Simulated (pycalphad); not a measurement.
All values are pycalphad results on the COST 507 light-alloy database (1999) (1 atm), not direct measurements. These are 1990s assessments: newer ones move some temperatures and phases. Amounts are mole fractions of atoms.

**Question.** Compare equilibrium and Scheil-Gulliver solidification of Al-7.888Zn-22.39Sn (wt.%).

**Answer.** Both start at the liquidus, 887 K. In full equilibrium the last liquid goes at 476 K (range 411 K), and at 460 K the alloy holds fcc + bct (Sn). With no diffusion in the solid (Scheil-Gulliver, steps of 2 K) the liquid lasts to an invariant point at 471 K (range 416 K), where the last 0.07 of it freezes; the solid then holds fcc 0.91, bct (Sn) 0.06, hcp (Zn) 0.02.

```json
[
 {"last step ahead of the change, T (K)": "887", "liquid left there": "1.00", "liquid composition there (wt.%)": "7.9 Zn, 22.4 Sn", "solids forming below it": "fcc"},
 {"last step ahead of the change, T (K)": "523", "liquid left there": "0.09", "liquid composition there (wt.%)": "15.4 Zn, 83.8 Sn", "solids forming below it": "fcc + hcp (Zn)"},
 {"last step ahead of the change, T (K)": "471", "liquid left there": "0.07", "liquid composition there (wt.%)": "7.9 Zn, 91.8 Sn", "solids forming below it": "bct (Sn) + fcc + hcp (Zn)"}
]
```
Solids once formed stay as they are in this model, so peritectic reactions do not proceed; the changes are located to one step.
